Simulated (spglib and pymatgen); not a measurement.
An unreduced description of a crystal follows.

```
LaAu
1.0
    0.00000   -11.56062     4.79286
    1.99634    -5.78031    -4.79286
    1.99634    -5.78031     0.00000
Au La
2 2
Direct
  0.83689   0.30240   0.16022
  0.66289   0.62840   0.83422
  0.38491   0.35042   0.11220
  0.11487   0.58038   0.88224
```

Task: What is the symmetry of this crystal? Give space group, standard cell and sites.

Result: Orthorhombic, point group mmm, Pearson symbol oS8; the primitive cell holds 4 atoms. Sites, in one of the equivalent choices of origin:

Space group Cmcm (No. 63); a = 3.9927 Å, b = 11.5606 Å, c = 4.7929 Å, α = 90.00°, β = 90.00°, γ = 90.00°

| atom | site | symmetry | x | y | z |
|---|---|---|---|---|---|
| La | 4c | m2m | 0.0000 | 0.1350 | 0.7500 |
| Au | 4c | m2m | 0.0000 | 0.5870 | 0.2500 |

The structure is the DFT-relaxed one (GGA, GGA+U or r2SCAN) of Materials Project entry mp-1002136. Analysis: spglib and pymatgen, 0.01 Å.
